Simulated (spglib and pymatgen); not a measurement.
Space group I4/mmm (No. 139); a = 3.749 Å, b = 3.749 Å, c = 9.539 Å, α = 90.00°, β = 90.00°, γ = 90.00°

```json
[
 {"atom": "Sc", "site": "2a", "symmetry": "4/mmm", "x": "0.0000", "y": "0.0000", "z": "0.0000"},
 {"atom": "Co", "site": "4d", "symmetry": "-4m2", "x": "0.0000", "y": "0.5000", "z": "0.2500"},
 {"atom": "Si", "site": "4e", "symmetry": "4mm", "x": "0.0000", "y": "0.0000", "z": "0.3753"}
]
```

Task: List the spots of the zero-order Laue zone for the beam along [001].

Result: one of each Friedel pair, out to 0.75 1/Å (kinematic intensities, thin crystal, no double diffraction; above 0.5 % of the strongest):

```
hkl     g (1/Å)  d (Å)  I (%)
------  -------  -----  -----
110       0.377  2.651    2.5
1 -1 0    0.377  2.651    2.5
200       0.533  1.875    100
020       0.533  1.875    100
220       0.754  1.326     45
2 -2 0    0.754  1.326     45
```

Structure: Materials Project mp-4131, relaxed with DFT. By spglib and pymatgen, symprec 0.01 Å.
